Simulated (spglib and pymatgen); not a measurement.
**Ca2FeMoO6 structure problem**

The cell below is in an arbitrary setting: basis, origin, orientation and order of atoms are not standard.

```yaml
crystal:
  lattice:
    - [5.38471, 5.59719, -7.82926]
    - [0.00000, 5.59719, 0.00000]
    - [10.84232, 0.00000, -7.82926]
  atoms:
    - { symbol: Ca, position: [0.05591, 0.29089, 0.18136] }
    - { symbol: Ca, position: [0.09623, 0.14605, 0.64946] }
    - { symbol: Ca, position: [0.55591, 0.18637, 0.18136] }
    - { symbol: Ca, position: [0.59623, 0.25057, 0.64946] }
    - { symbol: Fe, position: [0.07607, 0.21847, 0.41541] }
    - { symbol: Fe, position: [0.57607, 0.21847, 0.41541] }
    - { symbol: Mo, position: [0.07607, 0.21847, 0.91541] }
    - { symbol: Mo, position: [0.57607, 0.21847, 0.91541] }
    - { symbol: O, position: [0.86474, 0.64445, 0.67492] }
    - { symbol: O, position: [0.17836, 0.41068, 0.26444] }
    - { symbol: O, position: [0.66427, 0.65961, 0.07532] }
    - { symbol: O, position: [0.97378, 0.02626, 0.56638] }
    - { symbol: O, position: [0.67836, 0.82168, 0.26444] }
    - { symbol: O, position: [0.78740, 0.22179, 0.15590] }
    - { symbol: O, position: [0.36474, 0.21515, 0.67492] }
    - { symbol: O, position: [0.16427, 0.60093, 0.07532] }
    - { symbol: O, position: [0.98787, 0.83601, 0.75550] }
    - { symbol: O, position: [0.47378, 0.61526, 0.56638] }
    - { symbol: O, position: [0.48787, 0.77733, 0.75550] }
    - { symbol: O, position: [0.28740, 0.79249, 0.15590] }
```

Q: Find the space group, the conventional cell and the occupied Wyckoff positions.

A: Monoclinic, point group 2/m, Pearson symbol mP20; the primitive cell holds 20 atoms. Sites, in one of the equivalent choices of origin:

Space group P2₁/c (No. 14); a = 5.458 Å, b = 5.597 Å, c = 9.502 Å, α = γ = 90.00°, β = 124.52°

| atom | site | symmetry | x | y | z |
|---|---|---|---|---|---|
| Ca | 4e | 1 | 0.7340 | 0.0523 | 0.2458 |
| Fe | 2d | -1 | 0.5000 | 0.0000 | 0.5000 |
| Mo | 2a | -1 | 0.0000 | 0.0000 | 0.0000 |
| O | 4e | 1 | 0.3490 | 0.7945 | 0.0487 |
| O | 4e | 1 | 0.2405 | 0.2853 | 0.0482 |
| O | 4e | 1 | 0.1599 | 0.9707 | 0.2519 |

The structure is the DFT-relaxed one (GGA, GGA+U or r2SCAN) of Materials Project entry mp-18783. (spglib and pymatgen; tolerance 0.01 Å.)
